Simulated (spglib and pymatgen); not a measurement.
## TbSnPt$_{2}$: a form to analyse

TbSnPt2: hexagonal, a = 4.5308 Å, b = 4.5308 Å, c = 9.1135 Å, α = 90.00°, β = 90.00°, γ = 120.00°.

Problem. Compute d for (0 -1 3) and (101) and their interplanar angle.

Solution. d(0 -1 3) = 2.402 Å, d(101) = 3.604 Å, angle between normals 88.2°; both lie in the zone [-1 3 1].

Problem. Compute d for (3 -1 0) and (-2 1 1) and their interplanar angle.

Solution. d(3 -1 0) = 1.483 Å, d(-2 1 1) = 2.198 Å, angle between normals 162.4°; both lie in the zone [-1 -3 1].

Problem. Give the spacings of the planes (3 -2 2) and (3 -2 -1) and the angle between them.

Solution. d(3 -2 2) = 1.410 Å, d(3 -2 -1) = 1.464 Å, angle between normals 27.3°; both lie in the zone [230].

Coordinates from mp-1078626 of the Materials Project (computed, not measured). Analysis: spglib and pymatgen, 0.01 Å.
